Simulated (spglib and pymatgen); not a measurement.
Space group Fd-3m, origin choice 1 (No. 227); a = b = c = 13.7184 Å, α = β = γ = 90.00°

```csv
atom,site,symmetry,x,y,z
Na,16c,.-3m,0.1250,0.1250,0.1250
Na,48f,2.mm,0.0000,0.0000,0.2792
Ti,8a,-43m,0.0000,0.0000,0.0000
As,32e,.3m,0.3552,0.3552,0.3552
```

Task: Compute the powder pattern for neutron radiation (λ = 1.5401 Å).

Result: Simulated powder pattern, neutron, λ = 1.5401 Å (kinematic, ideal powder, no thermal factors, coherent scattering alone; the 30 strongest lines at most, above 1 %, up to 2θ = 90°):

```json
[
 {"2θ (°)": "11.16", "I/Imax (%)": "4.0", "hkl": "(111)"},
 {"2θ (°)": "18.27", "I/Imax (%)": "14", "hkl": "(220)"},
 {"2θ (°)": "22.43", "I/Imax (%)": "27", "hkl": "(222)"},
 {"2θ (°)": "25.95", "I/Imax (%)": "11", "hkl": "(400)"},
 {"2θ (°)": "31.92", "I/Imax (%)": "25", "hkl": "(422)"},
 {"2θ (°)": "33.92", "I/Imax (%)": "76", "hkl": "(511)+(333)"},
 {"2θ (°)": "37.03", "I/Imax (%)": "100", "hkl": "(440)"},
 {"2θ (°)": "41.59", "I/Imax (%)": "10", "hkl": "(620)"},
 {"2θ (°)": "43.72", "I/Imax (%)": "9.8", "hkl": "(622)"},
 {"2θ (°)": "51.08", "I/Imax (%)": "39", "hkl": "(553)+(731)"},
 {"2θ (°)": "53.37", "I/Imax (%)": "17", "hkl": "(800)"},
 {"2θ (°)": "56.89", "I/Imax (%)": "15", "hkl": "(822)+(660)"},
 {"2θ (°)": "58.17", "I/Imax (%)": "24", "hkl": "(555)+(751)"},
 {"2θ (°)": "60.27", "I/Imax (%)": "4.8", "hkl": "(840)"},
 {"2θ (°)": "61.92", "I/Imax (%)": "10.0", "hkl": "(842)"},
 {"2θ (°)": "63.55", "I/Imax (%)": "11", "hkl": "(664)"},
 {"2θ (°)": "64.75", "I/Imax (%)": "30", "hkl": "(931)"},
 {"2θ (°)": "66.73", "I/Imax (%)": "30", "hkl": "(844)"},
 {"2θ (°)": "67.91", "I/Imax (%)": "4.5", "hkl": "(933)+(755)"},
 {"2θ (°)": "69.84", "I/Imax (%)": "19", "hkl": "(862)+(10 2 0)"},
 {"2θ (°)": "70.99", "I/Imax (%)": "94", "hkl": "(951)+(773)"},
 {"2θ (°)": "74.40", "I/Imax (%)": "4.4", "hkl": "(864)"},
 {"2θ (°)": "75.89", "I/Imax (%)": "5.0", "hkl": "(10 4 2)"},
 {"2θ (°)": "78.85", "I/Imax (%)": "7.1", "hkl": "(880)"},
 {"2θ (°)": "80.32", "I/Imax (%)": "11", "hkl": "(882)+(10 4 4)"},
 {"2θ (°)": "81.78", "I/Imax (%)": "7.3", "hkl": "(10 6 0)+(866)"},
 {"2θ (°)": "82.87", "I/Imax (%)": "16", "hkl": "(11 3 3)+(973)"},
 {"2θ (°)": "85.78", "I/Imax (%)": "4.9", "hkl": "(11 5 1)+(777)"},
 {"2θ (°)": "87.59", "I/Imax (%)": "29", "hkl": "(10 6 4)+(12 2 2)"},
 {"2θ (°)": "88.67", "I/Imax (%)": "6.7", "hkl": "(975)+(11 5 3)"}
]
```

Coordinates from mp-9071 of the Materials Project (computed, not measured). (spglib and pymatgen; tolerance 0.01 Å.)
